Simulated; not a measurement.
Output of an unnamed-code run (abridged):

```
WARN output.stress: scf.convergence.dr2_threshold = 1e-7 eV (the SCF's general default) is looser than the 1e-9 eV advised for a printed stress (1e-10 eV for …
WARN output.stress: scf.exx.energy_threshold = 1e-6 eV is looser than the 1e-7 eV advised for a stress under a hybrid functional (1e-8 eV for each atom of the …
WARN dft: RAYON_NUM_THREADS=1 ignored (pool sized by the plan → 1); use --threads N
Pseudopotentials: kind: paw
Pseudopotential: K, paw, valence charge 9
Pseudopotential: Rb, paw, valence charge 9
Pseudopotential: Bi, paw, valence charge 15
Pseudopotential: F, paw, valence charge 7
Crystal: 10 atoms, lattice volume = 223.220 Å³
Basis set: ecut = 420 eV, 4285 PW (Γ), exchange–correlation on 96×96×96 points (8 copies of the dense FFT grid, shifted against one another)
Bands: 52, of which v1, the nominal top of the filled ones, is band 42 counted from 1 (41 counted from 0)
Symmetry: 1 space group operations
Space group: P1 (ITA 1), of the structure as read, at distance tolerance 6.1e-5 Å
k-points: 8
PAW frozen core: K, regenerated for the run's functional, and the local potential with it
PAW frozen core: Rb, regenerated for the run's functional, and the local potential with it
PAW frozen core: Bi, regenerated for the run's functional, and the local potential with it
PAW frozen core: F, regenerated for the run's functional, and the local potential with it
Initial density: superposition of atomic densities (neutral atoms: chi_scale 0, normalization atom), corrected by the library's trained network
Initial wavefunctions: pseudopotential atomic-orbital guess
Eigensolver: davidson
Functional: x = pbe(κ = 0.804, μ = 0.2195149727645171), c = pbe(β = 0.06672455060314922), warm-up for x = pbe(κ = 0.804, μ = 0.2195149727645171) + 0.25 (exact − pbe) at short range (hse, ω = 0.20786987370883472 Å⁻¹), c = pbe(β = [...]
   [... inner SCF lines left out ...]
SCF 1 stopped early in 3 iterations: F = -25328.762554 eV  dr2 = 5.41e-5
Functional: x = pbe(κ = 0.804, μ = 0.2195149727645171) + 0.25 (exact − pbe) at short range (hse, ω = 0.20786987370883472 Å⁻¹), c = pbe(β = 0.06672455060314922); HSE06 as pw.x's `hse` composes it (authors' and Libxc's form: `xc: wpbeh`)
Exchange kernel: α = 0.2500, screened, ω = 0.2079 Å⁻¹, Wigner–Seitz truncation, v(0) = 993.1201 eV·Å³, q-mesh 2×2×2, nearest image of the exchange supercell L …
SCF 2 stopped early in 7 iterations: F = -25336.706954 eV  dr2 = 5.79e-6
hybrid outer 1: dexx = +2.593e-2 eV, tail = 5.81e-5 eV
Exchange kernel: α = 0.2500, screened, ω = 0.2079 Å⁻¹, Wigner–Seitz truncation, v(0) = 993.1201 eV·Å³, q-mesh 2×2×2, nearest image of the exchange supercell L …
SCF 3 converged in 5 iterations: F = -25336.707130 eV  dr2 = 5.27e-9
hybrid outer 2: dexx = +9.973e-7 eV, tail = 3.38e-8 eV, Δε = 4.75e-3 eV (about 1.34e-4 eV left of the loop's levels), ΔF = 1.49e-2 eV/Å (tail 1.65e-3)
Exchange kernel: α = 0.2500, screened, ω = 0.2079 Å⁻¹, Wigner–Seitz truncation, v(0) = 993.1201 eV·Å³, q-mesh 2×2×2, nearest image of the exchange supercell L …
SCF 4 converged in 2 iterations: F = -25336.707130 eV  dr2 = 4.33e-10
hybrid outer 3: dexx = +9.138e-10 eV, tail = 9.59e-10 eV, Δε = 9.17e-5 eV (about 1.89e-5 eV left of the loop's levels), ΔF = 1.74e-4 eV/Å (tail 2.25e-4)
hybrid SCF converged: 3 outer / 14 inner (+3 warm-up), last move |dexx| = 9.14e-10 eV, tail = 9.59e-10 eV
Stability not checked (fock_operator)
Free energy (F): -25336.707130 eV
Frozen-core exchange: fock
Harris-Foulkes:  -25336.707130 eV  (|F-HF|=2.55e-10)
Internal energy: -25336.707130 eV  (E = F + TS)
E sigma→0 (E₀):  -25336.707130 eV
Fermi energy:    4.659526 eV
--- Per-component energies (eV) ---
  E_band       = -840.344777
  E_kinetic    = 2190.194309
  E_local      = -7840.929927  (includes V_loc(G=0)·N_el)
  E_nonlocal   = 1356.138199
  E_hartree    = 2810.550200
  E_xc         = -826.333892
  E_vxc        = -956.045351  (∫ρ·V_xc dr)
  E_exx        = -258.436693  (= α·E_x^exact, valence–valence)
  E_paw        = -17840.039347  (= ΣΔE_a)
  E_vpaw       = -693.941104  (= ΣTr[D̂ρ^β])
  E_aug_tail   = 0.011928  (compensation charges beyond the density's cutoff)
  E_ewald      = -4926.952840
  E_core_change = -0.909068  (= ΣΔE_core)
  E_smearing   = -0.000000  (= −TS)
  E_closure    = 0.000001  (closes the sum)
  Σ components = -25336.707130   (vs F -25336.707130, Δ=3.64e-12)
--- Forces (eV/Å), atoms counted from 1 ---
  atom   1  K      0.04822175     0.23562119     0.18119510
  atom   2  Rb    -0.03227844    -0.00958427     0.03993691
  atom   3  Rb    -0.00657419    -0.00353494     0.04744747
  atom   4  Bi    -0.00850475     0.01784509    -1.10396978
  atom   5  F      0.21711905    -0.00354340     0.04228816
  atom   6  F     -0.17345343    -0.00286615     0.06921503
  atom   7  F     -0.01244349    -0.06788146     0.03915113
  atom   8  F     -0.00956648    -0.16151781     0.06136830
  atom   9  F     -0.04724411    -0.00632407     0.61780923
  atom  10  F      0.02470803     0.00178979     0.00550404
  max |Σ_I F_I| component: 5.44e-5 eV/Å
--- Stress (GPa, compression-positive) ---
       -0.904596       0.008077       0.011551
        0.008077      -0.511485       0.011445
        0.011551       0.011445      -0.947848
  P = ⅓ Tr σ = -0.7880 GPa (-7.880 kbar)
  The stress holds the Pulay correction. Without it, at fixed plane waves, as pw.x and ABINIT print it: P = -0.9522 GPa
--- Band table (eV; the first three rows and the last of 8) ---
  k-point 0: bands = ["-27.1515", "-25.2395", "-25.2284", "-22.3922", "-22.2533", "-21.8036", "-21.5109", "-21.4481", "-21.1230", "-21.1188", "-21.1164", "-21.0677", "-20.2248", "-20.2061", "-9.3868", "-9.3849", "-9.3795", "-8.1965", "-8.1954", [...]
  k-point 1: bands = ["-27.1511", "-25.2340", "-25.2326", "-22.3959", "-22.2611", "-21.8212", "-21.4947", "-21.4305", "-21.1228", "-21.1183", "-21.1159", "-21.0567", "-20.2382", "-20.2185", "-9.4796", "-9.3664", "-9.3600", "-8.1666", "-8.1594", [...]
  k-point 2: bands = ["-27.1511", "-25.2339", "-25.2327", "-22.3962", "-22.2614", "-21.8204", "-21.4947", "-21.4301", "-21.1228", "-21.1183", "-21.1159", "-21.0571", "-20.2385", "-20.2186", "-9.4750", "-9.3665", "-9.3639", "-8.1672", "-8.1598", [...]
  k-point 7: bands = ["-27.1511", "-25.2338", "-25.2328", "-22.3969", "-22.2611", "-21.8191", "-21.4947", "-21.4304", "-21.1227", "-21.1184", "-21.1159", "-21.0585", "-20.2385", "-20.2177", "-9.4745", "-9.3667", "-9.3651", "-8.1670", "-8.1573", [...]
```

The structure:

```xyz
10
Lattice="0.0000 4.8147 4.8147 4.8147 0.0000 4.8147 4.8147 4.8147 0.0000" Properties=species:S:1:pos:R:3 pbc="T T T"
K      4.7917     4.7636     4.7931
Rb     7.2240     7.2598     7.2245
Rb     2.4249     2.3768     2.4334
Bi    -0.0094     0.0067     0.0758
F      7.3481     4.8290     4.7994
F      2.2447     4.8176     4.7713
F      4.8419     7.4040     4.8180
F      4.8305     2.2654     4.8088
F      4.7940     4.8209     7.3288
F      4.8419     4.7884     2.2791
```

Q: Reconstruct the input of this run.

A: Other spellings and defaults could give the same log, and not every line can be read from it. The input that was run (DFT, HSE06, plane waves, default PAW files made with PBE):

Input for the unnamed code:
```yaml
# KRb2BiF6
crystal:
  lattice:
    - [0.000000, 4.814685, 4.814685]
    - [4.814685, 0.000000, 4.814685]
    - [4.814685, 4.814685, 0.000000]
  atoms:
    - { symbol: K, position: [0.494835, 0.500672, 0.494560] }
    - { symbol: Rb, position: [0.753967, 0.746539, 0.753868] }
    - { symbol: Rb, position: [0.247720, 0.257699, 0.245941] }
    - { symbol: Bi, position: [0.009548, 0.006202, -0.008153] }
    - { symbol: F, position: [0.236811, 0.760010, 0.766166] }
    - { symbol: F, position: [0.762684, 0.228309, 0.237912] }
    - { symbol: F, position: [0.766423, 0.234272, 0.771377] }
    - { symbol: F, position: [0.233010, 0.765763, 0.237513] }
    - { symbol: F, position: [0.763872, 0.758296, 0.237409] }
    - { symbol: F, position: [0.231131, 0.242238, 0.763408] }
basis:
  ecutwfc: 420.0
kpoints:
  mp_grid: { grid: [2, 2, 2] }
hamiltonian:
  xc: hse06
  pseudopotentials: { kind: paw }
scf:
  occupations: { method: gaussian, width: 0.01 }
output:
  forces: true
  eigenvalues: true
  stress: true
```

The starting cell comes from a database of computed structures (which also holds hypothetical and non-ambient phases and stackings), without a prior relaxation at this level. Its atoms were displaced at random from the sites of space group no. 225. Spin-orbit coupling is off. Forces in this geometry exceed 1 eV/Å. The unnamed code's pressure includes its estimate of the finite-basis (Pulay) stress.

The unnamed code is a quantum-chemistry and plane-wave program.
